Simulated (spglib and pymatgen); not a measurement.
# KCrSnS$_{4}$: a form to analyse

```yaml
crystal:
  lattice:
    - [6.22401, 0.00000, 0.00000]
    - [0.00000, 3.65880, 0.00000]
    - [-2.14328, 0.00000, 7.58150]
  atoms:
    - { symbol: K, position: [0.64869, 0.50000, 0.50464] }
    - { symbol: Cr, position: [0.50334, 0.50000, 0.99716] }
    - { symbol: Sn, position: [0.00331, 0.00000, 0.00208] }
    - { symbol: S, position: [0.41213, 0.00000, 0.17369] }
    - { symbol: S, position: [0.88585, 0.50000, 0.18620] }
    - { symbol: S, position: [0.59592, 0.00000, 0.82235] }
    - { symbol: S, position: [0.11772, 0.50000, 0.81475] }
```

Task: Give it as an XYZ file.

Result: 
```xyz
7
Lattice="6.2240 0.0000 0.0000 0.0000 3.6588 0.0000 -2.1433 0.0000 7.5815" Properties=species:S:1:pos:R:3 pbc="T T T"
K      2.9559     1.8294     3.8259
Cr     0.9956     1.8294     7.5600
Sn     0.0161     0.0000     0.0158
S      2.1928     0.0000     1.3168
S      5.1145     1.8294     1.4117
S      1.9465     0.0000     6.2346
S     -1.0135     1.8294     6.1770
```

Structure: Materials Project mp-1223464, relaxed with DFT. Analysis: spglib and pymatgen, 0.01 Å.
